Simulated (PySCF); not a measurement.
Gas-phase reaction: NH₃ + 2 C₄H₆ (butadiene) = (CH₃)₂NH + 2 C₃H₄ (propyne)

Method: PySCF energies plus ideal-gas RRHO corrections (1 bar). † marks an energy on the PBE0/def2-TZVP geometry and frequencies. MP2 freezes the core. All species are closed-shell singlets. B3LYP is the form with VWN-RPA correlation. MP2 isn't extrapolated to the basis-set limit.

MP2/def2-TZVPP† gives ΔH°(298 K) = 157 kJ.

### Question
What do B3LYP/def2-TZVP†, LDA/def2-TZVP†, PBE0/def2-SVP† give?

### Answer
B3LYP/def2-TZVP†: 180 kJ; LDA/def2-TZVP†: 184 kJ; PBE0/def2-SVP†: 172 kJ. For scale, ΔH°(298 K) is 157 kJ at this level, 167 kJ at ωB97M-V/def2-TZVP†, and runs from 32 to 188 kJ over the 20 levels computed.
